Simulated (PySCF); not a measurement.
A run for PySCF: R-B3LYP/6-31G* on H4Si2 (SMILES [SiH2]=[SiH2]).

```python
from pyscf import gto, scf, dft, mp
from pyscf.data.elements import chemcore

mol = gto.M(
    atom='''
    Si    1.07252559    0.02753271   -0.11885975
    Si   -1.07252593   -0.02746912    0.11886885
    H     1.82711927    1.18692897    0.40257477
    H     1.84030690   -1.23315566   -0.03708662
    H    -1.84045498    1.23312623    0.03707168
    H    -1.82697086   -1.18696311   -0.40256894
    ''',
    basis='6-31g*',
    cart=True,
    charge=0, spin=0, verbose=3, max_memory=1800)
mf = dft.RKS(mol, xc='b3lyp')
mf.conv_tol = 1e-8
mf.max_cycle = 100
mf.kernel()
if not mf.converged:
    mf = mf.newton().run(mf.mo_coeff, mf.mo_occ)
```

Task: Give the final energy of this run.

Result: -581.3237 hartree.
